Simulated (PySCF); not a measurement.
ClHOS2W, SMILES [O]=[W](=[S])([SH])[Cl], multiplicity 1. The structure is a stationary point at B3LYP-D3(BJ)/def2-SVP. The multiplicity is an assumed one; no other spin state was optimised. The structure was generated by enumeration; whether it is a known compound was not checked. The def2 effective core potentials stand for the cores of W; spin–orbit coupling is left out. The values are those of a single conformer.

Computed equilibrium geometry at B3LYP-D3(BJ)/def2-SVP (PySCF confirms it by a frequency run) as bond lengths and angles (one conformer of several):
Atoms: W1 O2 S3 Cl4 S5 H6. Bonds (Å): W1–O2 1.702, W1–S3 2.143, W1–Cl4 2.288, W1–S5 2.341, S5–H6 1.357. Bond angles (°): O2–W1–S3 109.4, O2–W1–Cl4 110.7, O2–W1–S5 104.6, S3–W1–Cl4 110.2, S3–W1–S5 108.5, Cl4–W1–S5 113.4, W1–S5–H6 95.8.
